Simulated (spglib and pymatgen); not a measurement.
AuCl: one structure

This cell was written in a non-standard basis with a shifted origin.

```yaml
crystal:
  lattice:
    - [3.50107, -11.14444, -3.92362]
    - [4.74086, -9.44564, -7.64251]
    - [7.98204, -7.48526, -5.66646]
  atoms:
    - { symbol: Au, position: [0.19259, 0.63671, 0.01121] }
    - { symbol: Au, position: [0.19259, 0.63671, 0.51121] }
    - { symbol: Au, position: [0.69259, 0.63671, 0.51121] }
    - { symbol: Au, position: [0.69259, 0.63671, 0.01121] }
    - { symbol: Cl, position: [0.78880, 0.29050, 0.60742] }
    - { symbol: Cl, position: [0.09638, 0.48292, 0.91500] }
    - { symbol: Cl, position: [0.59638, 0.98292, 0.41500] }
    - { symbol: Cl, position: [0.28880, 0.79050, 0.10742] }
```

**Question.** What is the symmetry of this crystal? Give space group, standard cell and sites.

**Answer.** Tetragonal, point group 4/mmm, Pearson symbol tP8; the primitive cell holds 8 atoms. Sites, in one of the equivalent choices of origin:

Space group P4₂/ncm, origin choice 1 (No. 138); a = b = 4.272 Å, c = 11.558 Å, α = β = γ = 90.00°

```tsv
atom	site	symmetry	x	y	z
Au	4c	..2/m	0.2500	0.2500	0.2500
Cl	4e	2.mm	0.0000	0.5000	0.0962
```

Structure: Materials Project mp-1120780, relaxed with DFT. By spglib and pymatgen, symprec 0.01 Å.
